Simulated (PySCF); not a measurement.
Gas-phase reaction: AlHCl2 = AlH + 2 Cl

Computed with PySCF and rigid-rotor harmonic-oscillator thermochemistry at 1 bar. † marks an energy on the PBE0/def2-TZVP geometry and frequencies. Open shells (unrestricted): Cl (multiplicity 2); the rest are closed-shell singlets. Spin-orbit splitting is ignored; it lowers the true energy and changes the entropy of Cl. B3LYP is the form with VWN-RPA correlation. AlHCl2: computed as isolated molecules; such fragments, hydroxides, amides, oligomers or adducts are transient or little studied in the gas.

ωB97X-V/def2-TZVP† gives ΔH°(298 K) = 862 kJ.

Q: What do M06-2X/def2-TZVP†, B3LYP/def2-TZVP†, HF/def2-TZVP† give?

A: M06-2X/def2-TZVP†: 855 kJ; B3LYP/def2-TZVP†: 817 kJ; HF/def2-TZVP†: 696 kJ. For scale, ΔH°(298 K) is 862 kJ at this level, 856 kJ at ωB97M-V/def2-TZVP†, and runs from 673 to 968 kJ over the 20 levels computed.
